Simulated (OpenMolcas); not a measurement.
System: [Mo(OH)6]2-, a model complex in vacuum: trigonal prismatic, Mo–OH 2.03 Å; shape imposed, not necessarily the one it adopts.

```xyz
13

Mo     0.0000     0.0000     0.0000
O      1.5328     0.0000     1.3325
H      1.3943     0.0000     2.2824
O     -0.7664     1.3275     1.3325
H     -0.6972     1.2075     2.2824
O     -0.7664    -1.3275     1.3325
H     -0.6972    -1.2075     2.2824
O      1.5328     0.0000    -1.3325
H      2.4543     0.0000    -1.0631
O     -0.7664     1.3275    -1.3325
H     -1.2271     2.1254    -1.0631
O     -0.7664    -1.3275    -1.3325
H     -1.2271    -2.1254    -1.0631
```

Total charge -2.

Q: Write the OpenMolcas input for a CASSCF on the 4d orbitals of Mo, averaged over all states of the highest spin that this space holds, in ANO-RCC-VDZP on Mo, O and ANO-RCC-VDZ on H with RICD, no symmetry, and integrals for a later spin-orbit step. Starting orbitals come from a file.

A: Mo4+ has 2 active electrons in 5 orbitals; the highest spin is the triplet, with 10 states.

```
&GATEWAY
Coord
13
Angstrom
Mo     0.000000     0.000000     0.000000
O      1.532820     0.000000     1.332460
H      1.394300     0.000000     2.282410
O     -0.766410     1.327460     1.332460
H     -0.697150     1.207500     2.282410
O     -0.766410    -1.327460     1.332460
H     -0.697150    -1.207500     2.282410
O      1.532820     0.000000    -1.332460
H      2.454250     0.000000    -1.063080
O     -0.766410     1.327460    -1.332460
H     -1.227120     2.125440    -1.063080
O     -0.766410    -1.327460    -1.332460
H     -1.227120    -2.125440    -1.063080
Basis = Mo.ANO-RCC-VDZP, O.ANO-RCC-VDZP, H.ANO-RCC-VDZ
Group = NoSym
NoMove
RICD
AMFI
AngMom = 0.0 0.0 0.0
&SEWARD
* start.h5: active orbitals start as Mo1 4d, inactive ones as the lowest guess orbitals orthogonal to them
&RASSCF
FileOrb = start.h5
Spin = 3
NActEl = 2 0 0
Inactive = 48
RAS2 = 5
CIRoot = 10 10 1
Iter = 200 100
OrbListing = nothing
PrWf = 0.1
```

This input converged in 15 iterations.
